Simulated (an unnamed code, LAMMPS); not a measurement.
# Site preference of Ge in place of Si in glassy 65SiO2-8Al2O3-28SrO (mol %) (115 atoms), part 3 of 3

At which site of glassy 65SiO2-8Al2O3-28SrO (mol %) (115 atoms) does Ge in place of Si cost least, and what about the site decides it?

unnamed code; Kohn-Sham DFT, PBE, PAW (set soft_1), plane waves.

The cell: 26 Si, 6 Al, 11 Sr and 72 O. The quench rate of 20 K/ps is many orders above laboratory rates. The starting topology of bonds comes from the classical model. Only the Γ point is sampled, in a cell whose shortest periodic width is 12 Å.

So far. Step 2 (Single point at the start): The r.m.s. force at the start is 1.4 eV/Å. Step 3 (Relaxation): The relaxation converged after 18 steps, 10.7 eV below its start, with a largest force component of 0.013 eV/Å.

## (5) Ge on a site of Si, site Si3

The site has 4 bonded neighbours (O4) at 1.63 Å on average, by cutoffs that count no bonds between two metal atoms or like ions. The change is made in the relaxed cell and the atoms are relaxed again, with spin allowed.

input.yaml

```yaml
crystal:
  lattice:
    - [11.72738, 0.0, 0.0]
    - [0.0, 11.72738, 0.0]
    - [0.0, 0.0, 11.72738]
  atoms:
    - { symbol: Si, position: [0.30773, 0.20139, 0.30821] }
    - { symbol: Si, position: [0.90407, 0.84738, 0.91381] }
    - { symbol: Ge, position: [0.14613, 0.07381, 0.45379], spin: 0.6 }
    - { symbol: Si, position: [0.9192, 0.43775, 0.84393] }
    - { symbol: Si, position: [0.19522, 0.19253, 0.91318] }
    - { symbol: Si, position: [0.30653, 0.39167, 0.64874] }
    [... atom lines 7 to 115 left out ...]
magnetization:
  spin_polarized: true
kpoints:
  mp_grid: { grid: [1, 1, 1] }
hamiltonian:
  xc: pbe
  pseudopotentials: { kind: paw, paw: { folder: soft_1 } }
scf:
  occupations: { method: fermi_dirac, width: 0.025 }
  lower_state_search: "off"
output:
  forces: true
  eigenvalues: true
relax:
  f_tol: 0.05
  max_steps: 90
```

The run is started by

```console
> dft run input.yaml --threads 4 --pin off --max-ram 8192MiB --backend cpu --events-out ev --progress --plain --runs-dir out
```

Numbers of over 12 decimals in the logs are rounded to 6 here.

Output:

```text
[...]
Crystal: 115 atoms, lattice volume = 1612.883 Å³
Basis set: ecut = 420 eV, 31463 PW (Γ), exchange–correlation on 160×160×160 points (8 copies of the dense FFT grid, shifted against one another)
Bands: 454, of which v1, the nominal top of the filled ones, is band 337 counted from 1 (336 counted from 0)
Symmetry: 1 space group operations
[...]
k-points: 1
[...]
Starting moments: Σ|m| = 3 μB on 5 of 115 sites
[...]
SCF iter   1: F=—  HF=-103455.729167 eV  |F-HF|=—  |Δ(HF+E_count)|=         —  Δρ=5.02e-2 (↑4.56e-2 ↓5.02e-2)  dr2=1.77e2  dr2_m=1.78e0  M=0.000 μB ∫|m|=0.431 μB  β_m=0.30  ethr=3.10e-3  ⟨swp⟩=10.0  Hψ=5124  notcnv=0  defer=175
[...]
spin=Collinear: Resta preconditioning applied to the charge; magnetization (m = ρ↑ − ρ↓) channel mixes plain (no charge-response kernel on spin).
SCF iter   2: F=—  HF=-103420.548731 eV  |F-HF|=—  |Δ(HF+E_count)|=    3.52e1  Δρ=2.77e-2 (↑2.48e-2 ↓2.77e-2)  dr2=6.44e1  dr2_m=9.16e-1  M=0.000 μB ∫|m|=0.334 μB  β_m=0.30  ethr=3.10e-3  ⟨swp⟩=2.0  Hψ=1578  notcnv=0  defer=226
[...]
SCF iter   7: F=—  HF=-103400.965974 eV  |F-HF|=—  |Δ(HF+E_count)|=   3.23e-2  Δρ=1.66e-3 (↑1.66e-3 ↓1.66e-3)  dr2=9.72e-3  dr2_m=3.79e-2  M=0.000 μB ∫|m|=0.096 μB  β_m=0.30  ethr=7.03e-6  ⟨swp⟩=2.0  Hψ=1279  notcnv=0  defer=220
[...]
spin-set hold released at iteration 7 (site moments contracting): the magnetisation degrees of freedom join the quasi-Newton model from the next iteration; the mixer history was flushed
SCF iter   8: F=—  HF=-103400.975577 eV  |F-HF|=—  |Δ(HF+E_count)|=   9.60e-3  Δρ=1.22e-3 (↑1.22e-3 ↓1.22e-3)  dr2=5.90e-3  dr2_m=2.04e-2  M=0.000 μB ∫|m|=0.076 μB  β_m=0.65  ethr=1.44e-6  ⟨swp⟩=2.0  Hψ=732  notcnv=0  defer=220
[...]
SCF iter  12: F=-103400.990584 eV  HF=-103400.990585 eV  |F-HF|=7.44e-7  |Δ(HF+E_count)|=   3.87e-5  Δρ=1.22e-5 (↑1.22e-5 ↓1.20e-5)  dr2=9.44e-6  dr2_m=9.25e-8  M=0.000 μB ∫|m|=0.000 μB  ethr=5.30e-9  ⟨swp⟩=19.0  Hψ=6231  notcnv=0
WARN: the starting moments were not kept: the SCF closed with an absolute magnetisation of 3.3e-4 μB, where they sum to 3 μB in size (5 sites). That is at most 0.1 of that sum. Measured as dr2_m measures the in/out step, that magnetisation stands 5.6e-9 eV from none, [...]
SCF 1 converged in 12 iterations: F = -103400.990584 eV  dr2 = 9.44e-6
[...]
relax step   1: F+E_penalty+E_count = -103400.99058388 eV  Δ(F+E_penalty+E_count) = +0.000e0 eV  max|allowed force component| = 4.991e0 eV/Å  Δτ_max = 0.0000 Å  (12 SCF iters, dr2 threshold 6.25e-5 eV, accepted)
[... from here on, the SCF cycles and remarks between the steps are left out ...]
relax step   2: F+E_penalty+E_count = -103401.85854241 eV  Δ(F+E_penalty+E_count) = -8.680e-1 eV  max|allowed force component| = 1.971e0 eV/Å  Δτ_max = 0.0813 Å  (5 SCF iters, dr2 threshold 1.00e-4 eV, accepted)
relax step   3: F+E_penalty+E_count = -103401.23877518 eV  Δ(F+E_penalty+E_count) = +6.198e-1 eV  max|allowed force component| = 1.081e0 eV/Å  Δτ_max = 0.2000 Å  (7 SCF iters, dr2 threshold 1.00e-4 eV, rejected (line search))
relax step   4: F+E_penalty+E_count = -103402.10557986 eV  Δ(F+E_penalty+E_count) = -2.470e-1 eV  max|allowed force component| = 1.620e-1 eV/Å  Δτ_max = 0.0866 Å  (11 SCF iters, accepted)
relax step   5: F+E_penalty+E_count = -103402.06156392 eV  Δ(F+E_penalty+E_count) = +4.402e-2 eV  max|allowed force component| = 3.322e-1 eV/Å  Δτ_max = 0.1000 Å  (10 SCF iters, rejected (line search))
relax step   6: F+E_penalty+E_count = -103402.12897562 eV  Δ(F+E_penalty+E_count) = -2.340e-2 eV  max|allowed force component| = 9.285e-2 eV/Å  Δτ_max = 0.0255 Å  (9 SCF iters, accepted)
relax step   7: F+E_penalty+E_count = -103402.14041078 eV  Δ(F+E_penalty+E_count) = -1.144e-2 eV  max|allowed force component| = 2.055e-1 eV/Å  Δτ_max = 0.0500 Å  (8 SCF iters, accepted)
relax step   8: F+E_penalty+E_count = -103402.15002207 eV  Δ(F+E_penalty+E_count) = -9.611e-3 eV  max|allowed force component| = 1.564e-1 eV/Å  Δτ_max = 0.0750 Å  (7 SCF iters, dr2 threshold 1.39e-5 eV, accepted)
relax step   9: F+E_penalty+E_count = -103402.15627371 eV  Δ(F+E_penalty+E_count) = -6.252e-3 eV  max|allowed force component| = 4.950e-2 eV/Å  Δτ_max = 0.0172 Å  (5 SCF iters, dr2 threshold 1.42e-5 eV, accepted)
relax step  10: F+E_penalty+E_count = -103402.15627913 eV  Δ(F+E_penalty+E_count) = -5.418e-6 eV  max|allowed force component| = 4.956e-2 eV/Å  Δτ_max = 0.0000 Å  (4 SCF iters, accepted)
SCF converged after 4 iterations
Magnetization: 0.0000 μB (337.0000 up, 337.0000 down)
Absolute magnetization: 0.0000 μB (∫|ρ↑−ρ↓|, with the PAW one-centre terms)
[...]
Per-site moments (μB) at R_I (Å): [(2.4992269485426098e-8, 0.658558), (2.1544098289043945e-10, 0.673494), (2.101830546956128e-8, 0.706530), (-8.668589906694111e-10, 0.667614), (-2.9055373948803694e-9, 0.658496), [...]
Free energy (F): -103402.156279 eV
[...]
Internal energy: -103402.156279 eV  (E = F + TS)
E sigma→0 (E₀):  -103402.156279 eV
Fermi energy:    6.371646 eV
[...]
--- Forces (eV/Å), atoms counted from 1 ---
  atom   1  Si    -0.04469893     0.00171851     0.00633432
  atom   2  Si    -0.00874082     0.00963838    -0.00689151
  atom   3  Ge    -0.02043261     0.00519439    -0.04163049
  atom   4  Si    -0.00331895     0.00060290    -0.00788097
  atom   5  Si     0.00461331    -0.00915598    -0.01180753
  atom   6  Si     0.00317767    -0.01110319    -0.01067802
  atom   7  Si    -0.01263570     0.04955386    -0.02210758
  atom   8  Si    -0.01077140     0.02269656    -0.04009799
  atom   9  Si    -0.01867431    -0.00471038     0.01884541
  atom  10  Si    -0.01477053     0.00836039     0.01099184
  atom  11  Si     0.00464882    -0.02876566    -0.00622773
  atom  12  Si     0.00890029    -0.02363133    -0.01157458
  atom  13  Si     0.01624004     0.00090807    -0.02819360
  atom  14  Si     0.03271461    -0.04202204    -0.01458615
[...]
atom 114  O      0.00478901     0.00492421    -0.00134174
  atom 115  O     -0.00230173     0.01385177     0.01018446
  max |Σ_I F_I| component: 2.63e-4 eV/Å
--- Band table (eV) ---
[...]
--- Relaxed structure (10 steps of the walk, 8 accepted, 0 SCFs on fresh bases) ---
  F+E_penalty+E_count = -103402.15627913 eV   max|allowed force component| = 4.956e-2 eV/Å
  atoms:
    - { symbol: Si, position: [0.308340, 0.203368, 0.309516] }
    - { symbol: Si, position: [0.902699, 0.845180, 0.915491] }
    - { symbol: Ge, position: [0.143480, 0.074865, 0.457113] }
    - { symbol: Si, position: [0.922583, 0.436348, 0.841550] }
[...]
- { symbol: O, position: [0.781673, 0.988009, 0.504628] }
```

It took 8.4 min on 4 threads of Arm Neoverse V1, shared host; peak memory 3.8 GiB.

The program notes that starting moments were not kept.

The relaxation converged after 10 steps, 1.17 eV below its start, with a largest force component of 0.050 eV/Å.

A closer look about the Ge atom, after relaxation: 14 atoms, nearest first, numbered in the order of the input, with positions taken from that point.

```csv
atom,x,y,z,distance (Å),bonds
Ge3,0.00,0.00,0.00,0.00,4
O67,-1.17,0.72,-1.02,1.71,2
O53,0.08,-0.08,1.76,1.77,4
O76,0.27,-1.64,-0.63,1.78,3
O83,1.54,0.87,-0.26,1.78,3
Si14,-0.78,-2.17,-1.81,2.93,4
Al27,-0.18,1.53,2.56,2.99,4
Si1,1.93,1.51,-1.73,3.00,4
O50,-1.27,2.30,1.55,3.05,2
Sr39,2.71,-0.21,1.91,3.32,9
O57,1.63,0.36,-2.88,3.32,2
O80,-0.69,-1.08,-3.09,3.34,3
O79,-2.31,-2.08,-1.26,3.35,3
Si25,-2.40,1.61,-1.71,3.36,4
```

The column of bonds counts only the pairs O-Si within 2.08 Å, O-Sr within 3.33 Å, O-Al within 2.23 Å, O-Ge within 2.17 Å; other neighbours, such as metal atoms beside each other in a compound, aren't counted, and periodic images can show an atom twice.

The largest move is 0.21 Å, by O50.

## (6) Ge on a site of Si, site Si9

The site has 4 bonded neighbours (O4) at 1.64 Å on average. 

Input and log are left out; they have the form of those shown for this kind of step.

Elapsed: 8.2 min, on 4 threads of Arm Neoverse V1, shared host; peak memory 3.8 GiB; 32 min of CPU time.

The relaxation converged after 9 steps, 1.12 eV below its start, with a largest force component of 0.041 eV/Å.

A closer look about the Ge atom, after relaxation: 10 atoms, nearest first, numbered in the order of the input, with positions taken from that point.

```
atom      x      y      z  distance (Å)  bonds
 Ge9   0.00   0.00   0.00          0.00      4
O101   1.33  -1.02  -0.33          1.71      3
 O94  -0.13   0.43   1.68          1.74      2
 O99   0.52   1.54  -0.78          1.80      3
 O63  -1.63  -0.66  -0.43          1.81      3
Si11  -0.47  -0.21   3.17          3.21      4
Sr38   3.14   0.71  -0.39          3.25      7
Si17  -2.55  -1.03  -1.73          3.25      4
Si26   0.74   2.28  -2.23          3.28      4
 O71  -1.74  -1.11  -3.10          3.73      2
```

The column of bonds counts only the pairs O-Si within 2.08 Å, O-Sr within 3.18 Å, O-Al within 2.23 Å, O-Ge within 2.23 Å; other neighbours, such as metal atoms beside each other in a compound, aren't counted, and periodic images can show an atom twice.

The largest move is 0.18 Å, by O63.

## (7) Ge on a site of Si, site Si22

The site has 4 bonded neighbours (O4) at 1.63 Å on average. 

Input and log are left out; they have the form of those shown for this kind of step.

Elapsed: 8.8 min, on 4 threads of Arm Neoverse V1, shared host; peak memory 3.8 GiB.

The relaxation converged after 10 steps, 1.15 eV below its start, with a largest force component of 0.033 eV/Å.

## (8) Ge on a site of Si, site Si6

The site has 4 bonded neighbours (O4) at 1.63 Å on average. 

Input and log are left out; they have the form of those shown for this kind of step.

Run time: 7.9 min. Hardware: 4 threads of Arm Neoverse V1, shared host; peak memory 3.8 GiB; 31 min of CPU time.

The relaxation converged after 9 steps, 1.15 eV below its start, with a largest force component of 0.030 eV/Å.

Local excerpt of 11 atoms (numbers count through the whole input) about the Ge atom, after relaxation; x, y, z are measured from there.

```csv
atom,x,y,z,distance (Å),bonds
Ge6,0.00,0.00,0.00,0.00,4
O69,-0.67,0.43,-1.56,1.75,2
O114,-0.36,1.22,1.20,1.75,3
O113,-0.41,-1.67,0.34,1.75,3
O66,1.78,0.06,-0.06,1.78,2
Si12,2.71,-0.59,1.10,2.98,4
Al32,-1.41,0.84,2.58,3.06,4
Al27,-2.08,-2.25,0.29,3.08,4
Si23,-1.57,1.74,-2.02,3.09,4
O50,-3.13,-1.25,-0.51,3.41,2
O70,2.27,-2.16,1.37,3.42,3
```

The column of bonds counts only the pairs O-Si within 2.08 Å, O-Sr within 3.27 Å, O-Al within 2.23 Å, O-Ge within 2.17 Å; other neighbours, such as metal atoms beside each other in a compound, aren't counted, and periodic images can show an atom twice.

The largest move is 0.18 Å, by O69.

## (9) Ge on a site of Si, site Si19

The site has 4 bonded neighbours (O4) at 1.65 Å on average. 

Input and log are left out; they have the form of those shown for this kind of step.

Elapsed: 9.3 min, on 4 threads of Arm Neoverse V1, shared host; peak memory 3.9 GiB.

The relaxation converged after 10 steps, 1.10 eV below its start, with a largest force component of 0.045 eV/Å.

## (10) The sites compared

All these cells hold the same atoms, so their energies can be compared with no chemical potential.

```csv
site,neighbours,mean distance (Å),atoms within 6 Å,energy over the best site (eV),before relaxation (eV),gain on relaxing (eV)
Si19,O4,1.65,67,0.00,0.00,1.10
Si9,O4,1.64,68,0.21,0.23,1.12
Si6,O4,1.63,58,0.28,0.33,1.15
Si3,O4,1.63,64,0.31,0.37,1.17
Si22,O4,1.63,60,0.33,0.38,1.15
```

Neighbours are those of the relaxed host within 2.08 Å (O-Si); other pairs aren't counted.

## (11) Findings

The cheapest site is Si19 (4 neighbours, O4); the dearest, Si22 (4 neighbours, O4), costs 0.33 eV more. Over 5 sites the energy falls with the mean distance to neighbours (correlation -0.99). Relaxation gains 1.1 to 1.2 eV and leaves the best site the same.

**Limits.** Defects are neutral and interact with their images. The reference ran with fixed occupations, but 5 of the 5 defect cells with fermi-dirac smearing of 0.025 eV, spin polarised. In a disordered cell the relaxation can also rearrange atoms far from the site. In the spin-polarised runs the search for a state of lower energy was switched off. Only 5 of the 26 Si sites were tried; unless symmetry makes the others alike to these, a cheaper one may exist.

The DFT runs together took 48 min of wall time.

[Logs are printed without paths, hosts, clocks, repeated set-up lines and the standing remarks that a program may print on its own settings, such as how far it seeks lower states.]

[Hosts, paths, dates, database ids (printed as entryN), source tags and the programs' standing remarks are cut or masked in the printed files.]
